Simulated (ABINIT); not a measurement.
An input for ABINIT 10.8.3 (Diamond (Fd-3m, 2 atoms a cell)):

```
acell 3*1.0 Angstrom
rprim 
  -0.000000000000 1.783370000000 1.783370000000
  1.783370000000 -0.000000000000 1.783370000000
  1.783370000000 1.783370000000 0.000000000000
ntypat 1
znucl 6
natom 2
typat 1 1
xred 
  0.000000000000 0.000000000000 -0.000000000000
  0.250000000000 0.250000000000 0.250000000000
pp_dirpath "pseudos"
pseudos "C.upf"
ecut 37
ngkpt 6 6 6
nshiftk 1
shiftk 0 0 0
kptopt 1
chksymbreak 0
istwfk *1
occopt 1
irdwfk 1
optdriver 4
nband 58
gwcalctyp 10
ecutsigx 37
symsigma 1
nkptgw 16
kptgw 
  0.0000000000 0.0000000000 0.0000000000
  0.1666666667 0.0000000000 0.0000000000
  0.3333333333 0.0000000000 0.0000000000
  0.5000000000 0.0000000000 0.0000000000
  0.1666666667 0.1666666667 0.0000000000
  0.3333333333 0.1666666667 0.0000000000
  0.5000000000 0.1666666667 0.0000000000
  -0.3333333333 0.1666666667 0.0000000000
  -0.1666666667 0.1666666667 0.0000000000
  0.3333333333 0.3333333333 0.0000000000
  0.5000000000 0.3333333333 0.0000000000
  -0.3333333333 0.3333333333 0.0000000000
  0.5000000000 0.5000000000 0.0000000000
  0.5000000000 0.3333333333 0.1666666667
  -0.3333333333 0.3333333333 0.1666666667
  -0.3333333333 0.5000000000 0.1666666667
bdgw 
  1 8
  1 8
  1 8
  1 8
  1 8
  1 8
  1 8
  1 8
  1 8
  1 8
  1 8
  1 8
  1 8
  1 8
  1 8
  1 8
ecuteps 9
irdscr 1
ppmodel 1
irdqps 1
indata_prefix "in"
outdata_prefix "out"
tmpdata_prefix "tmp"
```

```sh
OMP_NUM_THREADS=1 mpirun -n 4 abinit run.abi > log
```

Question: How long will it take on 4 MPI ranks of Arm Neoverse V1, shared host, and how much memory?

It took 1.7 min; on shared hardware allow 51 s to 3.4 min. Peak host memory was 0.7 GiB.

[Paths, hosts, dates, memory and timing lines, banners, echoed tables and standing remarks are left out of the program output.]

[Logs are printed without paths, hosts, clocks, repeated set-up lines and the standing remarks that a program may print on its own settings, such as how far it seeks lower states.]

[Runs of the session that timed out or met a known fault of the program may be left out.]

[Hosts, paths, dates, database ids (printed as entryN), source tags and the programs' standing remarks are cut or masked in the printed files.]

[G0W0 gaps are taken among the corrected bands and points alone; a level outside them can change the order at an edge.]

[Where the unnamed code stands beside ABINIT at settings called matched, ABINIT's density can come from a denser mesh and the files from another edition; pairs whose starting gaps differed by over 0.03 eV were left out, so agreement reads better than it is.]
